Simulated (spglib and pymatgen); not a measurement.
This cell was written in a non-standard basis with a shifted origin.

```xyz
32
Lattice="-8.3094 2.6301 5.3115 -2.3261 8.7113 -1.8739 -4.7951 1.9158 -2.3715" Properties=species:S:1:pos:R:3 pbc="T T T"
Mn    -3.1348     2.4288     0.1457
Mn    -8.8208     4.9387     3.3993
Mn   -10.8922     9.0742     0.6579
Mn    -5.5745     3.4035    -1.0609
Mn    -4.7704     7.7641    -2.5080
Mn    -6.2650     6.7795    -0.2812
Mn    -8.4526     8.0995     1.8644
Mn    -8.1980     3.5237     0.9969
O     -4.4236     6.8347    -0.8535
O     -7.8867     6.6354     2.8814
O     -9.0729     9.6556     0.9124
O     -4.5608     1.7675    -0.9687
O    -12.8483     6.5831     2.7423
O    -10.5085     5.6483     3.8995
O     -5.5825     6.2742     1.4161
O    -11.4581    10.5383    -0.3590
O     -8.0377     7.2552     0.2018
O    -11.3071     9.9185     2.3205
O     -4.1704     1.8793     1.6540
O     -6.6118     7.7089    -1.9357
O     -6.5102     2.8141     0.4968
O     -4.1485     4.0648     0.0535
O    -13.7624    10.8995     1.1062
O     -7.4153     3.7941     2.7392
O     -2.1018     0.8698     0.1412
O     -6.6075     4.9626    -1.0564
O    -10.2719     7.5182     1.6099
O     -9.6034     4.6684     1.6570
Y    -11.8486     4.3768     2.2603
Y     -8.1778     9.2868    -1.1956
Y     -2.8577     5.2568    -1.5936
Y     -5.1701     4.0857     2.1360
```

Question: Determine the space group and list the independent atoms.

Answer: Orthorhombic, point group mmm, Pearson symbol oP32; the primitive cell holds 32 atoms. Sites, in one of the equivalent choices of origin:

Space group Pbam (No. 55); a = 7.2472 Å, b = 8.4787 Å, c = 5.6821 Å, α = 90.00°, β = 90.00°, γ = 90.00°

```
atom  site  symmetry       x       y       z
----  ----  --------  ------  ------  ------
Y       4h       ..m  0.1376  0.3287  0.5000
Mn      4g       ..m  0.4117  0.1506  0.0000
Mn      4e       ..2  0.0000  0.0000  0.2456
O       4f       ..2  0.0000  0.5000  0.2282
O       4h       ..m  0.1631  0.0560  0.5000
O       4g       ..m  0.1532  0.0665  0.0000
O       8i         1  0.3945  0.2936  0.2560
```

Structure: Materials Project mp-510598, relaxed with DFT. Worked out with spglib and pymatgen to 0.01 Å.
